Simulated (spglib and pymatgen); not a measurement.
Space group I4/mmm (No. 139); a = 4.0219 Å, b = 4.0219 Å, c = 9.9119 Å, α = 90.00°, β = 90.00°, γ = 90.00°

| atom | site | symmetry | x | y | z |
|---|---|---|---|---|---|
| Eu | 2a | 4/mmm | 0.0000 | 0.0000 | 0.0000 |
| P | 4e | 4mm | 0.0000 | 0.0000 | 0.3844 |
| Rh | 4d | -4m2 | 0.0000 | 0.5000 | 0.2500 |

Question: Generate every atomic position in the conventional cell.

Answer: 10 atoms, in fractional coordinates:

```tsv
atom	x	y	z
Eu	0.0000	0.0000	0.0000
Eu	0.5000	0.5000	0.5000
P	0.0000	0.0000	0.3844
P	0.0000	0.0000	0.6156
P	0.5000	0.5000	0.1156
P	0.5000	0.5000	0.8844
Rh	0.0000	0.5000	0.2500
Rh	0.0000	0.5000	0.7500
Rh	0.5000	0.0000	0.2500
Rh	0.5000	0.0000	0.7500
```

The structure is the DFT-relaxed one (GGA, GGA+U or r2SCAN) of Materials Project entry mp-8582. Analysis: spglib and pymatgen, 0.01 Å.
